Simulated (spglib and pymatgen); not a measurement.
H4NF structure problem

An unreduced description of a crystal follows.

```
H4NF
1.0
    1.86647    -5.35963     6.17619
    3.99360    -1.52702     5.71370
    0.35826    -1.74426     8.19657
F H N
2 8 2
Direct
  0.45237   0.66543   0.59117
  0.11903   0.83210   0.25784
  0.32357   0.34845   0.46238
  0.86145   0.38632   0.38663
  0.45237   0.89642   0.59117
  0.32357   0.96207   0.84875
  0.24783   0.99995   0.38663
  0.70995   0.96207   0.46238
  0.24783   0.38632   0.00025
  0.11903   0.06309   0.25784
  0.45237   0.04250   0.59117
  0.11903   0.20917   0.25784
```

### Question
Find the space group, the conventional cell and the occupied Wyckoff positions.

### Answer
Hexagonal, point group 6mm, Pearson symbol hP12; the primitive cell holds 12 atoms. Sites, in one of the equivalent choices of origin:

Space group P6₃mc (No. 186); a = 4.4077 Å, b = 4.4077 Å, c = 7.1363 Å, α = 90.00°, β = 90.00°, γ = 120.00°

```
atom  site  symmetry       x       y       z
----  ----  --------  ------  ------  ------
H       6c       .m.  0.0757  0.5379  0.4231
H       2b       3m.  0.3333  0.6667  0.2286
N       2b       3m.  0.3333  0.6667  0.3747
F       2b       3m.  0.6667  0.3333  0.4976
```

Coordinates from mp-23794 of the Materials Project (computed, not measured). By spglib and pymatgen, symprec 0.01 Å.
